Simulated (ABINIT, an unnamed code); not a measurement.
An input for ABINIT 10.8.3 (PbSe (Clausthalite)):

```
acell 3*1.0 Angstrom
rprim 
  -0.000000000000 3.060650000000 3.060650000000
  3.060650000000 0.000000000000 3.060650000000
  3.060650000000 3.060650000000 -0.000000000000
ntypat 2
znucl 82 34
natom 2
typat 1 2
xred 
  0.000000000000 0.000000000000 0.000000000000
  0.500000000000 0.500000000000 0.500000000000
pp_dirpath "pseudos"
pseudos "Pb.upf, Se.upf"
ecut 48
iscf -2
irdden 1
kptopt 0
nkpt 50
kpt 
  0.00000000 0.00000000 0.00000000
  0.06250000 0.00000000 0.06250000
  0.12500000 0.00000000 0.12500000
  0.18750000 0.00000000 0.18750000
  0.25000000 0.00000000 0.25000000
  0.31250000 0.00000000 0.31250000
  0.37500000 0.00000000 0.37500000
  0.43750000 0.00000000 0.43750000
  0.50000000 0.00000000 0.50000000
  0.51562500 0.03125000 0.51562500
  0.53125000 0.06250000 0.53125000
  0.54687500 0.09375000 0.54687500
  0.56250000 0.12500000 0.56250000
  0.57812500 0.15625000 0.57812500
  0.59375000 0.18750000 0.59375000
  0.60937500 0.21875000 0.60937500
  0.62500000 0.25000000 0.62500000
  0.37500000 0.37500000 0.75000000
  0.32812500 0.32812500 0.65625000
  0.28125000 0.28125000 0.56250000
  0.23437500 0.23437500 0.46875000
  0.18750000 0.18750000 0.37500000
  0.14062500 0.14062500 0.28125000
  0.09375000 0.09375000 0.18750000
  0.04687500 0.04687500 0.09375000
  0.00000000 0.00000000 0.00000000
  0.06250000 0.06250000 0.06250000
  0.12500000 0.12500000 0.12500000
  0.18750000 0.18750000 0.18750000
  0.25000000 0.25000000 0.25000000
  0.31250000 0.31250000 0.31250000
  0.37500000 0.37500000 0.37500000
  0.43750000 0.43750000 0.43750000
  0.50000000 0.50000000 0.50000000
  0.50000000 0.46875000 0.53125000
  0.50000000 0.43750000 0.56250000
  0.50000000 0.40625000 0.59375000
  0.50000000 0.37500000 0.62500000
  0.50000000 0.34375000 0.65625000
  0.50000000 0.31250000 0.68750000
  0.50000000 0.28125000 0.71875000
  0.50000000 0.25000000 0.75000000
  0.50000000 0.21875000 0.71875000
  0.50000000 0.18750000 0.68750000
  0.50000000 0.15625000 0.65625000
  0.50000000 0.12500000 0.62500000
  0.50000000 0.09375000 0.59375000
  0.50000000 0.06250000 0.56250000
  0.50000000 0.03125000 0.53125000
  0.50000000 0.00000000 0.50000000
istwfk *1
nband 30
nbdbuf 2
tolwfr 1e-08
nstep 40
prtwf 0
prtvol 0
indata_prefix "in"
outdata_prefix "out"
tmpdata_prefix "tmp"
```

```sh
OMP_NUM_THREADS=1 mpirun -n 8 abinit run.abi > log
```

Q: Estimate wall time and host memory on 8 MPI ranks of Intel Xeon 6975P-C (Granite Rapids), shared host.

It took 28 s; on shared hardware allow 14 s to 55 s. Peak host memory was 0.78 GiB.

[Paths, hosts, dates, memory and timing lines, banners, echoed tables and standing remarks are left out of the program output.]

[Logs are printed without paths, hosts, clocks, repeated set-up lines and the standing remarks that a program may print on its own settings, such as how far it seeks lower states.]

[Runs of the session that timed out or met a known fault of the program may be left out.]

[Hosts, paths, dates, database ids (printed as entryN), source tags and the programs' standing remarks are cut or masked in the printed files.]

[G0W0 gaps are taken among the corrected bands and points alone; a level outside them can change the order at an edge.]

[Where the unnamed code stands beside ABINIT at settings called matched, ABINIT's density can come from a denser mesh and the files from another edition; pairs whose starting gaps differed by over 0.03 eV were left out, so agreement reads better than it is.]
